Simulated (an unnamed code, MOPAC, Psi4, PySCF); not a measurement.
Process, species as SMILES: CC(C)[OH2+] → CC[OH+]C

Wanted: isomerisation energy (enthalpy at 298 K), in kcal/mol. Set-up: dispersion terms only where a functional's name holds one; valence correlation only; spin-orbit terms left out; non-relativistic; 6-311+G** with 5d; 6-31G* and kin with 6d, 5d where marked. CBS marks a two-point X^-3 extrapolation of the correlation energy; Hartree-Fock from the larger set. The bracket is a focal-point correction in the basis named. First-principles rows: single points at B3LYP-D3(BJ) geometries (unnamed code), with unscaled harmonic terms from B3LYP/6-31G* at its own minima. Semi-empirical rows: MOPAC heats of formation at their own minima for 298 K.

Coupled cluster (unnamed code) is a level with limits of its own, used here on species with T1 under 0.025 (0.045 for open shells) and stable references: RI-MP2/CBS(cc-pVTZ,cc-pVQZ)+[CCSD(T)-MP2]/cc-pVTZ.

Value to compare with, RI-MP2/CBS(cc-pVTZ,cc-pVQZ)+[CCSD(T)-MP2]/cc-pVTZ (unnamed code): 9.9 kcal/mol.

```json
[
 {"level": "PM3", "program": "MOPAC", "isomerisation energy (enthalpy at 298 K) (kcal/mol)": "13.3", "difference": "3.4"},
 {"level": "HF/3-21G", "program": "unnamed code", "isomerisation energy (enthalpy at 298 K) (kcal/mol)": "3.7", "difference": "-6.2"},
 {"level": "SVWN5/6-31G*", "program": "unnamed code", "isomerisation energy (enthalpy at 298 K) (kcal/mol)": "8.6", "difference": "-1.3"},
 {"level": "PBE/3-21G", "program": "unnamed code", "isomerisation energy (enthalpy at 298 K) (kcal/mol)": "6.6", "difference": "-3.3"},
 {"level": "PBE/def2-SVP", "program": "unnamed code", "isomerisation energy (enthalpy at 298 K) (kcal/mol)": "10.2", "difference": "0.3"},
 {"level": "B3LYP/6-31G*", "program": "unnamed code", "isomerisation energy (enthalpy at 298 K) (kcal/mol)": "5.0", "difference": "-4.9"},
 {"level": "B3LYP/def2-SVP", "program": "unnamed code", "isomerisation energy (enthalpy at 298 K) (kcal/mol)": "8.2", "difference": "-1.7"},
 {"level": "B3LYP/6-311+G**", "program": "unnamed code", "isomerisation energy (enthalpy at 298 K) (kcal/mol)": "9.0", "difference": "-0.9"},
 {"level": "PBE0/6-31G*", "program": "unnamed code", "isomerisation energy (enthalpy at 298 K) (kcal/mol)": "7.0", "difference": "-2.9"},
 {"level": "PBE0/6-311+G**", "program": "unnamed code", "isomerisation energy (enthalpy at 298 K) (kcal/mol)": "10.8", "difference": "0.9"},
 {"level": "wB97X-D/6-31G*", "program": "Psi4", "isomerisation energy (enthalpy at 298 K) (kcal/mol)": "6.7", "difference": "-3.2"},
 {"level": "wB97X-D/6-311+G**", "program": "Psi4", "isomerisation energy (enthalpy at 298 K) (kcal/mol)": "10.4", "difference": "0.5"},
 {"level": "MP2/6-311+G**", "program": "unnamed code", "isomerisation energy (enthalpy at 298 K) (kcal/mol)": "11.0", "difference": "1.1"},
 {"level": "M06-2X/def2-TZVPD", "program": "PySCF", "isomerisation energy (enthalpy at 298 K) (kcal/mol)": "8.5", "difference": "-1.4"}
]
```

Among the 13 habitual levels, HF/3-21G lies farthest from RI-MP2/CBS(cc-pVTZ,cc-pVQZ)+[CCSD(T)-MP2]/cc-pVTZ (unnamed code) (-6.2 kcal/mol); 5 of 13 lie above it, and their mean absolute difference is 2.4 kcal/mol, the median 1.7. One case shows no general order.

The levels are drawn from those run, B3LYP/6-31G* more often than the rest, none by its result; runs whose electronic state is in doubt are left out.
